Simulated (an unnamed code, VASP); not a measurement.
# HfB2 in two plane-wave programs, part 2 of 2

Wanted: the spread between two codes on one cell, functional and k mesh.

VASP 6.6.1 and the unnamed code.

So far: The structure; the unnamed code: relaxation of cell and atoms, PBEsol, spin-orbit coupling.

## Step 3: VASP: relaxation of cell and atoms, PBEsol, spin-orbit coupling

Level of this step: PBEsol, spin-orbit coupling; plane waves and PAW (Hf_pv, B) (VASP).

The same cell, functional, mesh and smearing now go to VASP, with its own data sets and cutoff.

Lines of VASP's logs that name or quote its potential files are left out.

Contents of INCAR:

```
SYSTEM = HfB2
PREC = Accurate
ENCUT = 450
EDIFF = 1E-06
NELM = 100
ISMEAR = 1
SIGMA = 0.1
LREAL = .FALSE.
ALGO = Normal
GGA = PS
LNONCOLLINEAR = .TRUE.
MAGMOM = 0 0 0 0 0 0 0 0 0
NBANDS = 28
GGA_COMPAT = .FALSE.
LASPH = .TRUE.
LSORBIT = .TRUE.
LMAXMIX = 4
LORBIT = 11
LWAVE = .FALSE.
LCHARG = .FALSE.
KPAR = 2
IBRION = 2
NSW = 50
ISIF = 3
EDIFFG = -0.01
```

Contents of POSCAR:

```
HfB2
1.0
    3.1400000000      0.0000000000      0.0000000000
   -1.5700000000      2.7193197679      0.0000000000
    0.0000000000      0.0000000000      3.4800000000
Hf B
1 2
Direct
    0.0000000000      0.0000000000      0.0000000000
    0.6666666667      0.3333333333      0.5000000000
    0.3333333333      0.6666666667      0.5000000000
```

Contents of KPOINTS:

```
Automatic mesh
0
Gamma
8 8 6
0 0 0
```

PAW data sets: Hf_pv and B (PBE family, release 64).

On the command line:

```bash
> mpirun -np 2 vasp_ncl
```

Numbers of over 12 decimals in the logs are rounded to 6 here.

What it wrote:

```text
[banner, memory and clock lines left out]
running    2 mpi-ranks, on    1 nodes
 distrk:  each k-point on    1 cores,    2 groups
 distr:  one band on    1 cores,    1 groups

 POSCAR found type information on POSCAR HfB
 POSCAR found :  2 types and       3 ions
|                                                                             |
|               ----> ADVICE to this user running VASP <----                  |
|                                                                             |
|     You enforced a specific xc type in the INCAR file but a different       |
|     [... a line on the potential file left out ...]
|     I HOPE YOU KNOW WHAT YOU ARE DOING!                                     |
|                                                                             |

 LDA part: xc-table for (Slater+PW92), standard interpolation
 POSCAR, INCAR and KPOINTS ok, starting setup
 FFT: planning ... GRIDC
 FFT: planning ... GRID_SOFT
 FFT: planning ... GRID
 WAVECAR not read
 entering main loop
       N       E                     dE             d eps       ncg     rms          rms(c)
DAV:   1     0.406464085628E+02    0.40646E+02   -0.72628E+03  2248   0.980E+02
DAV:   2    -0.281816711501E+02   -0.68828E+02   -0.64683E+02  2684   0.256E+02
DAV:   3    -0.307360387671E+02   -0.25544E+01   -0.25292E+01  3004   0.373E+01
DAV:   4    -0.307537658835E+02   -0.17727E-01   -0.17696E-01  2760   0.337E+00
DAV:   5    -0.307538983982E+02   -0.13251E-03   -0.13247E-03  2772   0.272E-01    0.595E+01
DAV:   6    -0.286233229231E+02    0.21306E+01   -0.32170E+00  2668   0.125E+01    0.412E+01
DAV:   7    -0.285498326382E+02    0.73490E-01   -0.93827E-01  2764   0.684E+00    0.206E+01
DAV:   8    -0.285409230095E+02    0.89096E-02   -0.37376E-02  2700   0.133E+00    0.469E+00
DAV:   9    -0.285210920067E+02    0.19831E-01   -0.64168E-02  2608   0.187E+00    0.792E-01
DAV:  10    -0.285207028462E+02    0.38916E-03   -0.64854E-03  2580   0.604E-01    0.302E-01
DAV:  11    -0.285206711461E+02    0.31700E-04   -0.11961E-04  2728   0.898E-02    0.177E-01
DAV:  12    -0.285206638996E+02    0.72465E-05   -0.41268E-05  2684   0.464E-02    0.191E-02
DAV:  13    -0.285206631551E+02    0.74450E-06   -0.28569E-06  2560   0.134E-02
   1 F= -.28520663E+02 E0= -.28520555E+02  d E =-.285207E+02  mag=     0.0000     0.0000     0.0000
[...]
2 F= -.28516036E+02 E0= -.28515977E+02  d E =0.462751E-02  mag=     0.0000     0.0000     0.0000
[...]
3 F= -.28528218E+02 E0= -.28528129E+02  d E =-.755463E-02  mag=    -0.0000    -0.0000     0.0000
 curvature:  -0.22 expect dE=-0.148E-03 dE for cont linesearch -0.155E-08
 trial: gam= 0.02062 g(F)=  0.107E-49 g(S)=  0.679E-03 ort =-0.155E-04 (trialstep = 0.889E+00)
 search vector abs. value=  0.693E-03
 bond charge predicted
       N       E                     dE             d eps       ncg     rms          rms(c)
DAV:   1    -0.285289281393E+02   -0.70992E-03   -0.27449E-02  2304   0.129E+00    0.208E-01
DAV:   2    -0.285286743189E+02    0.25382E-03   -0.35840E-04  2684   0.161E-01    0.931E-02
DAV:   3    -0.285285722198E+02    0.10210E-03   -0.86210E-05  2748   0.877E-02    0.460E-02
DAV:   4    -0.285285653971E+02    0.68227E-05   -0.17958E-05  2880   0.337E-02    0.290E-02
DAV:   5    -0.285285644701E+02    0.92707E-06   -0.11080E-06  2364   0.896E-03
   4 F= -.28528564E+02 E0= -.28528518E+02  d E =-.346682E-03  mag=     0.0000     0.0000    -0.0000
 trial-energy change:   -0.000347  1 .order   -0.000352   -0.000603   -0.000102
 step:   1.0849(harm=  1.0684)  dis= 0.00000  next Energy=   -28.528576 (dE=-0.358E-03)
 reached required accuracy - stopping structural energy minimisation
```

From OUTCAR (step 3):

```text
ion  position               nearest neighbor table
   1  0.000  0.000  0.000-   2 2.51   3 2.51   2 2.51   3 2.51   2 2.51   2 2.51   3 2.51   3 2.51
                             2 2.51   2 2.51   3 2.51   3 2.51
   2  0.667  0.333  0.500-   3 1.81   3 1.81   3 1.81   1 2.51   1 2.51   1 2.51   1 2.51   1 2.51
                             1 2.51
   3  0.333  0.667  0.500-   2 1.81   2 1.81   2 1.81   1 2.51   1 2.51   1 2.51   1 2.51   1 2.51
                             1 2.51

  LATTYP: Found a hexagonal cell.
 ALAT       =     3.1400000000
 C/A-ratio  =     1.1082802548

 Subroutine GETGRP returns: Found 24 space group operations
 (whereof 24 operations were pure point group operations)

The static configuration has the point symmetry D_6h.

 Found     40 irreducible k-points:

   k-points           NKPTS =     40   k-points in BZ     NKDIM =     40   number of bands    NBANDS=     28

   dimension x,y,z NGX =    24 NGY =   24 NGZ =   24
   dimension x,y,z NGXF=    48 NGYF=   48 NGZF=   48

   ENCUT  =  450.0 eV  33.07 Ry    5.75 a.u.   5.43  5.43  6.02*2*pi/ulx,y,z

   NELECT =      16.0000    total number of electrons

 k-points in reciprocal lattice and weights: Automatic mesh
   0.00000000  0.00000000  0.00000000       0.003
   0.12500000  0.00000000  0.00000000       0.016
   0.25000000  0.00000000  0.00000000       0.016
   0.37500000  0.00000000  0.00000000       0.016
   0.50000000  0.00000000  0.00000000       0.008
   0.12500000  0.12500000  0.00000000       0.016
   0.25000000  0.12500000  0.00000000       0.031
   0.37500000  0.12500000  0.00000000       0.031
   0.25000000  0.25000000  0.00000000       0.016
[...]
0.25000000  0.25000000  0.50000000       0.016
   0.37500000  0.25000000  0.50000000       0.016

 average (electrostatic) potential at core
       1 -33.9353       2 -25.0393       3 -25.0393

 E-fermi :   7.8923

 k-point     1 :       0.0000    0.0000    0.0000
  band No.  band energies     occupation
    ...
     12       4.6696      1.00000
     13       4.7704      1.00000
     14       4.7704      1.00000
     15       5.0103      1.00000
     16       5.0103      1.00000
     17      11.6201      0.00000
     18      11.6201      0.00000
     19      11.8015      0.00000
     20      11.8015      0.00000
     21      12.4073      0.00000
    ...

 k-point     2 :       0.1250    0.0000    0.0000
  band No.  band energies     occupation
    ...
     12       4.6666      1.00000
     13       4.7546      1.00000
     14       4.7546      1.00000
     15       4.9451      1.00000
     16       4.9451      1.00000
     17      10.6697      0.00000
     18      10.6697      0.00000
     19      11.4479      0.00000
     20      11.4479      0.00000
     21      11.5901      0.00000
    ...

 k-point     3 :       0.2500    0.0000    0.0000
  band No.  band energies     occupation
    ...
     12       4.1280      1.00000
     13       4.5873      1.00000
     14       4.5873      1.00000
     15       5.3603      1.00000
     16       5.3603      1.00000
     17       9.8124     -0.00000
     18       9.8124     -0.00000
     19      11.0103      0.00000
     20      11.0103      0.00000
     21      11.5184      0.00000
    ...

  Total        0.0148502      0.0148502     -0.0270629      0.0000000      0.0000000     -0.0000000
  in kB        0.8149686      0.8149686     -1.4851955      0.0000000      0.0000000     -0.0000000
  external PRESSURE =       0.0482473 kB  Pullay stress =       0.0000000 kB

  energy-cutoff  :      450.00
  volume of cell :       29.19
      direct lattice vectors                 reciprocal lattice vectors
     3.127357706  0.000000000  0.000000000     0.319758753  0.184612802 -0.000000000
    -1.563678853  2.708371220 -0.000000000     0.000000000  0.369225604 -0.000000000
     0.000000000  0.000000000  3.446801934     0.000000000  0.000000000  0.290124010

 POSITION                                       TOTAL-FORCE (eV/Angst)
 -----------------------------------------------------------------------------------
      3.12736      0.00000      3.44680         0.000000     -0.000000      0.000000
      1.56368      0.90279      1.72340        -0.000000      0.000000     -0.000000
     -0.00000      1.80558      1.72340        -0.000000     -0.000000      0.000000
 -----------------------------------------------------------------------------------
    total drift:                                0.000000      0.000000     -0.000000

  FREE ENERGIE OF THE ION-ELECTRON SYSTEM (eV)
  ---------------------------------------------------
  free  energy   TOTEN  =       -28.5285644701 eV

  energy  without entropy=      -28.5284256269  energy(sigma->0) =      -28.52851819

 reached required accuracy - stopping structural energy minimisation

 Spin-Orbit-Coupling matrix elements
 Ion:    1  E_soc:     -1.3219308
 Ion:    2  E_soc:     -0.0000597
 Ion:    3  E_soc:     -0.0000597

 total charge
# of ion       s       p       d       tot
------------------------------------------
    1        0.304   6.662   1.893   8.859
    2        0.664   1.283   0.000   1.947
    3        0.664   1.283   0.000   1.947
--------------------------------------------------
tot          1.632   9.228   1.893  12.753

 magnetization (x)
# of ion       s       p       d       tot
------------------------------------------
    1       -0.000   0.000   0.000  -0.000
    2       -0.000   0.000   0.000  -0.000
    3       -0.000   0.000   0.000  -0.000
--------------------------------------------------
tot         -0.000   0.000   0.000  -0.000

 magnetization (y)
# of ion       s       p       d       tot
------------------------------------------
    1        0.000  -0.000  -0.000  -0.000
    2        0.000   0.000   0.000   0.000
    3        0.000   0.000   0.000   0.000
--------------------------------------------------
tot          0.000   0.000  -0.000   0.000

 magnetization (z)
# of ion       s       p       d       tot
------------------------------------------
    1        0.000   0.000   0.000   0.000
    2        0.000   0.000   0.000   0.000
    3        0.000   0.000   0.000   0.000
--------------------------------------------------
tot          0.000   0.000   0.000   0.000

[... 3 further parts left out ...]
```

CONTCAR:

```
HfB2
   1.00000000000000
     3.1273577055178094    0.0000000000000000    0.0000000000000000
    -1.5636788527589047    2.7083712197160952   -0.0000000000000000
     0.0000000000000000    0.0000000000000000    3.4468019343335712
  Hf              B
     1     2
Direct
     1.0000000000000000    0.0000000000000000    1.0000000000000000
     0.6666666667000030    0.3333333332999970    0.5000000000000000
     0.3333333332999970    0.6666666667000030    0.5000000000000000
```

Harder data sets than Hf_pv exist (the GW ones), and pressures, volumes and forces can shift noticeably with them.

## Step 4: Differences

Known differences besides the PAW data sets themselves: spin-orbit coupling enters by fully relativistic files in the unnamed code and inside the spheres in VASP; both relaxations stop at a tolerance, which leaves soft axes loose, and VASP keeps its plane-wave basis; the data sets hold 32 valence electrons in the unnamed code (fully relativistic PAW (standard-fr) files) and 16 in VASP; the cutoff is 420 eV in the unnamed code and 450 eV in VASP; the unnamed code makes its cores anew for this functional, VASP keeps those of its PBE data sets; the unnamed code adds a Pulay correction to the stress that steers its cell, VASP none. Total energies have different zeros and are not compared.

The two programs side by side:

```csv
quantity,unnamed code,VASP,difference
volume (Å³),29.14,29.19,-0.18 %
"edge a after relaxation, in the typed setting (Å)",3.129,3.127,+0.05 %
"edge c after relaxation, in the typed setting (Å)",3.437,3.447,-0.28 %
```

The walks stopped with 0.00 GPa left in the unnamed code and 0.00 GPa in VASP; each walk ends within a tolerance, so the volume difference is uncertain by about these residues over the bulk modulus, most in soft cells.

## Step 5: Summary of results

```yaml
difference_in_edge_c_after_relaxation_in_the_typed_setting_relaxation_of_cell_and_atoms_pbesol_spin_orbit_coupling: -0.28 %
```

The difference in edge c after relaxation, in the typed setting is -0.28 % (relaxation of cell and atoms, PBEsol, spin-orbit coupling), within the 1.2 % picked in this series as the mark of a large difference, as far as the stopping tolerances let one tell. Differences of this kind measure data sets and numerical settings, not the functional's error against experiment.

[Lines on the potential files, build, host, timing and source positions are cut from VASP's logs without a mark.]

[Logs are printed without paths, hosts, clocks, repeated set-up lines and the standing remarks that a program may print on its own settings, such as how far it seeks lower states.]

[Hosts, paths, dates, database ids (printed as entryN), source tags and the programs' standing remarks are cut or masked in the printed files.]
